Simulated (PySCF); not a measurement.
Gas-phase reaction: 4 CHF2 = 3 F2 + H2 + 2 C2HF

Method: PySCF energies (xtb for GFN2) plus ideal-gas RRHO corrections (1 bar). † marks an energy on the PBE0/def2-TZVP geometry and frequencies; other levels use their own. CCSD(T) freezes the core. Open shells (unrestricted): CHF2 (multiplicity 2); the rest are closed-shell singlets. GFN2 has no spin-polarisation term. CHF2: computed as isolated molecules; such fragments, hydroxides, amides, oligomers or adducts are transient or little studied in the gas. CCSD(T) isn't extrapolated to the basis-set limit; its ΔH°(298 K) is 1215.0 kJ in def2-SVP and 1199.9 kJ in def2-TZVPP. The harmonic model lacks anharmonicity and excited electronic states, which grow with temperature; levels with a mode under 35 cm⁻¹ are left out.

ΔH° and ΔS° at 298 K: BLYP/def2-TZVP† 1133 kJ, 171 J/K; CCSD(T)/def2-TZVPP† 1200 kJ, 171 J/K; GFN2-xTB 740 kJ, 181 J/K.

### Question
With the heat capacities included, give log10 K (1 bar) at 500, 800, 1200, 1400, 2500 K from BLYP/def2-TZVP†, CCSD(T)/def2-TZVPP†, GFN2-xTB.

### Answer
```json
[
 {"T (K)": "500", "BLYP/def2-TZVP†": "-109.1", "CCSD(T)/def2-TZVPP†": "-116.1", "GFN2-xTB": "-67.5"},
 {"T (K)": "800", "BLYP/def2-TZVP†": "-64.3", "CCSD(T)/def2-TZVPP†": "-68.7", "GFN2-xTB": "-38.1"},
 {"T (K)": "1200", "BLYP/def2-TZVP†": "-39.2", "CCSD(T)/def2-TZVPP†": "-42.2", "GFN2-xTB": "-21.7"},
 {"T (K)": "1400", "BLYP/def2-TZVP†": "-32.1", "CCSD(T)/def2-TZVPP†": "-34.6", "GFN2-xTB": "-17.0"},
 {"T (K)": "2500", "BLYP/def2-TZVP†": "-13.2", "CCSD(T)/def2-TZVPP†": "-14.6", "GFN2-xTB": "-4.6"}
]
```
